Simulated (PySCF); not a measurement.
A structure optimised at PBE-D3(BJ)/def2-SVP, used in a PySCF frequency run:

```
C
O 1 1.2059
C 1 1.5592 2 132.97
H 3 1.1103 1 115.52 2 -65.50
H 3 1.1103 4 110.41 1 -133.39
O 3 1.4714 4 111.34 5 -124.21
B 6 1.3738 3 94.76 4 -118.16
F 7 1.3189 6 126.01 3 180.00
```
Charge 0, spin multiplicity 1.

Write its SMILES, formula and point group.

O=C1COB1F, C2H2BFO2, Cs

What are its rotational constants (standard atomic weights)?

5.9618, 3.3224, 2.1641 GHz
